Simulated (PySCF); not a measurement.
Gas-phase reaction: 2 CH3SiHCl2 + C2H4 ⇌ 2 (CH3)2SiCl2

Method: PySCF energies (xtb for GFN2) plus ideal-gas RRHO corrections (1 bar). † marks an energy on the PBE0/def2-TZVP geometry and frequencies; other levels use their own. MP2 freezes the core. 6-31G* has spherical d functions here. All species are closed-shell singlets. B3LYP is the form with VWN-RPA correlation. MP2 isn't extrapolated to the basis-set limit; its ΔH°(298 K) is -206.3 kJ in def2-SVP and -216.1 kJ in def2-TZVPP. The harmonic model lacks anharmonicity and excited electronic states, which grow with temperature; levels with a mode under 35 cm⁻¹ are left out. Internal rotation in CH3SiHCl2, (CH3)2SiCl2 is treated as a harmonic vibration of one conformer, which makes the entropy rough.

ΔH° and ΔS° at 298 K: B3LYP/6-31G* -189 kJ, -160 J/K; GFN2-xTB -72 kJ, -146 J/K; HF/6-31G* -175 kJ, -162 J/K; HF/def2-TZVP† -161 kJ, -159 J/K; MP2/def2-SVP† -206 kJ, -159 J/K.

### Question
With the heat capacities included, give log10 K (1 bar) at 600, 800, 1000, 1400, 2500 K from B3LYP/6-31G*, GFN2-xTB, HF/6-31G*, HF/def2-TZVP†, MP2/def2-SVP†.

### Answer
```json
[
 {"T (K)": "600", "B3LYP/6-31G*": "8.2", "GFN2-xTB": "-1.3", "HF/6-31G*": "6.9", "HF/def2-TZVP†": "5.9", "MP2/def2-SVP†": "9.8"},
 {"T (K)": "800", "B3LYP/6-31G*": "4.2", "GFN2-xTB": "-2.8", "HF/6-31G*": "3.2", "HF/def2-TZVP†": "2.5", "MP2/def2-SVP†": "5.4"},
 {"T (K)": "1000", "B3LYP/6-31G*": "1.9", "GFN2-xTB": "-3.7", "HF/6-31G*": "1.1", "HF/def2-TZVP†": "0.5", "MP2/def2-SVP†": "2.9"},
 {"T (K)": "1400", "B3LYP/6-31G*": "-0.8", "GFN2-xTB": "-4.6", "HF/6-31G*": "-1.4", "HF/def2-TZVP†": "-1.7", "MP2/def2-SVP†": "0.0"},
 {"T (K)": "2500", "B3LYP/6-31G*": "-3.6", "GFN2-xTB": "-5.5", "HF/6-31G*": "-3.9", "HF/def2-TZVP†": "-4.0", "MP2/def2-SVP†": "-3.1"}
]
```
